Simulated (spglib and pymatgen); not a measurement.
Total pair distribution g(r) of the ideal crystal, all pairs weighted alike, broadened by a Gaussian of σ = 0.08 Å:

```
r (Å) | g(r)
      1.6 |  0.00
      1.7 | # 0.05
      1.8 | ####### 0.70
      1.9 | ###################### 2.08
      2.0 | ####################### 2.18
      2.1 | #################### 1.89
      2.2 | ############## 1.31
      2.3 | ############# 1.28
      2.4 | ###### 0.58
      2.5 | ## 0.16
      2.6 | ### 0.30
      2.7 | ####### 0.63
      2.8 | ############## 1.38
      2.9 | ################# 1.61
      3.0 | ############################## 2.83
      3.1 | ########################## 2.53
      3.2 | ###### 0.58
      3.3 |  0.03
      3.4 | # 0.09
      3.5 | ######## 0.77
      3.6 | ################## 1.69
      3.7 | ############# 1.29
      3.8 | ######## 0.72
      3.9 | ##### 0.52
      4.0 | ##### 0.52
      4.1 | #### 0.36
      4.2 | ### 0.25
      4.3 | #### 0.43
      4.4 | ############ 1.17
      4.5 | ################## 1.74
      4.6 | ################## 1.72
      4.7 | ########### 1.02
      4.8 | ###### 0.58
      4.9 | ################ 1.50
      5.0 | ############################## 2.87
      5.1 | ################## 1.73
      5.2 | ##### 0.49
      5.3 | ####### 0.72
      5.4 | ########## 0.94
      5.5 | ##### 0.51
      5.6 | #### 0.38
      5.7 | #### 0.37
      5.8 | ## 0.20
      5.9 | #### 0.40
      6.0 | ############ 1.15
```

Problem. Which structure gives this pair distribution?
A. Li2MnO3, C2/m (No. 12), a = 4.9040 Å, b = 8.4805 Å, c = 4.9842 Å, α = γ = 90.00°, β = 109.44°
B. YMnO3, P6₃/mmc (No. 194), a = b = 3.5821 Å, c = 11.2536 Å, α = β = 90.00°, γ = 120.00°
C. MnCuO2, C2/m (No. 12), a = 5.5752 Å, b = 2.8928 Å, c = 5.8746 Å, α = γ = 90.00°, β = 103.97°
D. LiMnO2, C2/m (No. 12), a = 5.4407 Å, b = 2.8099 Å, c = 5.3578 Å, α = γ = 90.00°, β = 116.23°

Solution. D, LiMnO2, C2/m (No. 12), a = 5.4407 Å, b = 2.8099 Å, c = 5.3578 Å, α = γ = 90.00°, β = 116.23°

Other candidates: MnCuO2, DFT-relaxed, Materials Project mp-510589; YMnO3, DFT-relaxed, Materials Project mp-19227; Li2MnO3, DFT-relaxed, Materials Project mp-18988.

Structure: Materials Project mp-754656, relaxed with DFT. By spglib and pymatgen, symprec 0.01 Å.
